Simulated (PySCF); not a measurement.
Gas-phase reaction: SnF₄ + 2 Cl₂ = SnCl₄ + 4 F

Computed with PySCF and rigid-rotor harmonic-oscillator thermochemistry at 1 bar. † marks an energy on the PBE0/def2-TZVP geometry and frequencies; other levels use their own. MP2 freezes the core. Open shells (unrestricted): F (multiplicity 2); the rest are closed-shell singlets. Spin-orbit splitting is ignored; it lowers the true energy and changes the entropy of F. Sn: scalar-relativistic def2 core potential, no spin-orbit coupling. MP2 isn't extrapolated to the basis-set limit.

PBE0/def2-TZVP gives ΔH°(298 K) = 850 kJ.

### Question
What do BLYP/def2-TZVP†, LDA/def2-TZVP†, MP2/def2-TZVPP† give?

### Answer
BLYP/def2-TZVP†: 965 kJ; LDA/def2-TZVP†: 1212 kJ; MP2/def2-TZVPP†: 917 kJ. For scale, ΔH°(298 K) is 850 kJ at this level, 879 kJ at ωB97M-V/def2-TZVP†, and runs from 325 to 1212 kJ over the 18 levels computed († marks an energy on the PBE0/def2-TZVP geometry).
